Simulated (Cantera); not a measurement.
Predominance diagram of Li at 1177 °C against the partial pressures of O₂ and F₂ (log10, bar). Cantera with NASA thermochemical tables; ideal gases at 1 bar, condensed phases pure. Candidates: Li(l), LiF(l), Li₂O(s). Only these pure phases compete in this equilibrium. Not in the tables: the peroxide.

### Question
Which phase is stable at these pairs, and which metal-bearing vapour leads over it? (-6.6, -19.2); (-8.5, -13.4); (-8.5, -16.3); (-11.3, -7.7); (-2.8, -22.1); (-14.2, -7.7); (-4.7, 1)

### Answer
```csv
log p(O₂),log p(F₂),phase,chief vapour,log p (bar)
-6.6,-19.2,LiF(l),LiF,-2.3
-8.5,-13.4,LiF(l),LiF,-2.3
-8.5,-16.3,LiF(l),LiF,-2.3
-11.3,-7.7,LiF(l),LiF,-2.3
-2.8,-22.1,Li₂O(s),LiF,-2.4
-14.2,-7.7,LiF(l),LiF,-2.3
-4.7,1,LiF(l),LiF,-2.3
```
